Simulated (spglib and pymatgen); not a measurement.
```cif
data_Ge2La2Ni4P2
_chemical_formula_sum 'La2 Ni4 Ge2 P2'
_space_group_name_H-M_alt 'I4mm'
_space_group_IT_number 107
_space_group_name_Hall 'I 4 -2'
_cell_length_a 4.09748
_cell_length_b 4.09748
_cell_length_c 9.88716
_cell_angle_alpha 90.000
_cell_angle_beta 90.000
_cell_angle_gamma 90.000
loop_
_atom_site_label
_atom_site_type_symbol
_atom_site_symmetry_multiplicity
_atom_site_Wyckoff_symbol
_atom_site_fract_x
_atom_site_fract_y
_atom_site_fract_z
_atom_site_occupancy
La1 La 2 a 0.00000 0.00000 0.00308 1
Ni1 Ni 4 b 0.00000 0.50000 0.24460 1
Ge1 Ge 2 a 0.00000 0.00000 0.37161 1
P1 P 2 a 0.00000 0.00000 0.63610 1
```

Question: What layers does a cut along (110) meet, and what is the surface unit cell?

Answer: Surface mesh 5.730 Å × 5.730 Å, angle 119.3°, area 28.65 Å². The stacking repeats (up to a lateral shift) every 2.897 Å. Layers (atoms within 0.1 Å grouped), per mesh:

| layer | height (Å) | atoms | gap to next (Å) |
|---|---|---|---|
| 1 | 0.00 | Ni2 | 1.45 |
| 2 | 1.45 | Ge La P | 1.45 |

The structure is the DFT-relaxed one (GGA, GGA+U or r2SCAN) of Materials Project entry mp-1223012. Analysis: spglib and pymatgen, 0.01 Å.
